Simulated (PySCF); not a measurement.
C3H8MgS, SMILES C[CH](C)[Mg][SH], CAM-B3LYP/def2-SVP optimised geometry.

```
13

Mg    -0.70     0.61     0.00
C      1.41     0.61     0.00
C      2.01     1.18    -1.29
C      2.01    -0.77     0.31
H      1.70     1.28     0.83
H      3.12     1.22    -1.24
H      1.76     0.57    -2.17
H      1.67     2.21    -1.50
H      1.66    -1.18     1.27
H      3.11    -0.74     0.35
H      1.75    -1.52    -0.47
S     -3.01     0.58    -0.03
H     -3.12     1.52     0.94
```

Density from CAM-B3LYP/def2-TZVP (PySCF) at that geometry.

Minimum of the electron density along straight lines between bonded atoms, close to the bond critical point (lines longer than 1.1 times the sum of covalent radii, or with two minima, are not listed):

```tsv
bond	length / Å	ρ at the minimum / e bohr⁻³	∇²ρ there / e bohr⁻⁵	position (fraction from the first atom)
Mg1–C2	2.110	…	0.23	0.41
C2–C3	1.533	0.241	-0.58	0.49
C2–C4	1.533	0.241	-0.58	0.49
C2–H5	1.107	0.266	-0.86	0.63
C3–H6	1.107	0.269	-0.89	0.64
C3–H7	1.104	0.271	-0.91	0.64
C3–H8	1.102	0.271	-0.91	0.64
C4–H9	1.102	0.271	-0.91	0.64
C4–H10	1.107	0.269	-0.89	0.64
C4–H11	1.104	0.271	-0.91	0.64
Mg1–S12	2.311	…	0.20	0.39
S12–H13	1.351	0.206	-0.56	0.63
```

Question: Fill in the missing entries.

Answer: 
- Mg1–C2, ρ at the minimum / e bohr⁻³: 0.058
- Mg1–S12, ρ at the minimum / e bohr⁻³: 0.049
